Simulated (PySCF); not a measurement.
Gas-phase reaction: 2 H3SiNH2 + i-Si4H10 + 3 Cl2 = 2 SiCl3NH2 + 4 SiH4

Energies from PySCF, thermal terms from the rigid-rotor harmonic-oscillator model, ideal gas at 1 bar. † marks an energy on the PBE0/def2-TZVP geometry and frequencies; other levels use their own. 6-31G* has spherical d functions here. All species are closed-shell singlets. B3LYP is the form with VWN-RPA correlation. H3SiNH2, SiCl3NH2: computed as isolated molecules; such fragments, hydroxides, amides, oligomers or adducts are transient or little studied in the gas. The harmonic model lacks anharmonicity and excited electronic states, which grow with temperature; levels with a mode under 35 cm⁻¹ are left out. Internal rotation in H3SiNH2, i-Si4H10, SiCl3NH2 is treated as a harmonic vibration of one conformer, which makes the entropy rough.

| level | ΔE electronic, kJ | ΔH°(298 K), kJ | ΔS°(298 K), J/K | ΔG°(1600 K), kJ |
|---|---|---|---|---|
| B3LYP/6-31G* | -1090 | -1090 | -70 | -961 |
| B3LYP/def2-TZVP† | -1081 | -1081 | -68 | -955 |
| HF/6-31G* | -1202 | -1203 | -71 | -1073 |
| HF/def2-TZVP† | -1193 | -1193 | -68 | -1067 |
| M06-2X/def2-TZVP† | -1135 | -1135 | -68 | -1009 |
| PBE/def2-TZVP† | -1028 | -1029 | -68 | -903 |
| PBE0/def2-TZVP | -1082 | -1082 | -68 | -957 |
| ωB97M-V/def2-TZVP† | -1141 | -1141 | -68 | -1015 |
| ωB97X-V/def2-TZVP† | -1122 | -1122 | -68 | -996 |
ΔH° is lowest at HF/6-31G* and highest at PBE/def2-TZVP†. No reference value is set beside these.
